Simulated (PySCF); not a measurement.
Gas-phase reaction: 2 GeHCl₃ → 2 GeCl₃ + H₂

Energies from PySCF (xtb for GFN2), thermal terms from the rigid-rotor harmonic-oscillator model, ideal gas at 1 bar. † marks an energy on the PBE0/def2-TZVP geometry and frequencies; other levels use their own. CCSD(T) freezes the core. 6-31G* has spherical d functions here. Open shells (unrestricted): GeCl₃ (multiplicity 2); the rest are closed-shell singlets. GFN2 has no spin-polarisation term. B3LYP is the form with VWN-RPA correlation. Ge: all electrons, no relativistic terms. GeCl₃: computed as isolated molecules; such fragments, hydroxides, amides, oligomers or adducts are transient or little studied in the gas. CCSD(T) isn't extrapolated to the basis-set limit. The harmonic model lacks anharmonicity and excited electronic states, which grow with temperature; levels with a mode under 35 cm⁻¹ are left out.

ΔH° and ΔS° at 298 K: B3LYP/6-31G* 190 kJ, 146 J/K; CCSD(T)/def2-SVP† 257 kJ, 143 J/K; GFN2-xTB 139 kJ, 151 J/K; HF/6-31G* 206 kJ, 142 J/K.

Q: With the heat capacities included, give log10 K (1 bar) at 500, 600, 1200, 1400, 2500 K from B3LYP/6-31G*, CCSD(T)/def2-SVP†, GFN2-xTB, HF/6-31G*.

A: 
```json
[
 {"T (K)": "500", "B3LYP/6-31G*": "-12.1", "CCSD(T)/def2-SVP†": "-19.3", "GFN2-xTB": "-6.6", "HF/6-31G*": "-14.0"},
 {"T (K)": "600", "B3LYP/6-31G*": "-8.8", "CCSD(T)/def2-SVP†": "-14.8", "GFN2-xTB": "-4.1", "HF/6-31G*": "-10.4"},
 {"T (K)": "1200", "B3LYP/6-31G*": "-0.5", "CCSD(T)/def2-SVP†": "-3.5", "GFN2-xTB": "1.9", "HF/6-31G*": "-1.3"},
 {"T (K)": "1400", "B3LYP/6-31G*": "0.7", "CCSD(T)/def2-SVP†": "-1.9", "GFN2-xTB": "2.7", "HF/6-31G*": "0.0"},
 {"T (K)": "2500", "B3LYP/6-31G*": "3.7", "CCSD(T)/def2-SVP†": "2.1", "GFN2-xTB": "4.8", "HF/6-31G*": "3.2"}
]
```
